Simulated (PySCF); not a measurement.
Gas-phase reaction: 2 AlO + 2 HCl + Cl2 = 2 AlCl2OH

Method: PySCF energies (xtb for GFN2) plus ideal-gas RRHO corrections (1 bar). † marks an energy on the PBE0/def2-TZVP geometry and frequencies; other levels use their own. Open shells (unrestricted): AlO (multiplicity 2); the rest are closed-shell singlets. GFN2 has no spin-polarisation term. B3LYP is the form with VWN-RPA correlation. AlCl2OH: computed as isolated molecules; such fragments, hydroxides, amides, oligomers or adducts are transient or little studied in the gas. The harmonic model lacks anharmonicity and excited electronic states, which grow with temperature; levels with a mode under 35 cm⁻¹ are left out. Warning, point group unlike the PBE0 one: AlCl2OH (GFN2-xTB).

ΔH° and ΔS° at 298 K: B3LYP/def2-TZVP† -1339 kJ, -386 J/K; GFN2-xTB -1334 kJ, -382 J/K; PBE0/def2-SVP† -1446 kJ, -386 J/K; r2SCAN/def2-TZVP† -1404 kJ, -386 J/K.

Task: With the heat capacities included, give log10 K (1 bar) at 500, 600, 1200, 2000, 2500 K from B3LYP/def2-TZVP†, GFN2-xTB, PBE0/def2-SVP†, r2SCAN/def2-TZVP†.

Result: 
```
T (K)  B3LYP/def2-TZVP†  GFN2-xTB  PBE0/def2-SVP†  r2SCAN/def2-TZVP†
-----  ----------------  --------  --------------  -----------------
500               119.7     119.5           130.9              126.5
600                96.5      96.4           105.8              102.1
1200               38.6      38.8            43.3               41.5
2000               15.8      16.1            18.6               17.5
2500                9.0       9.3            11.3               10.4
```
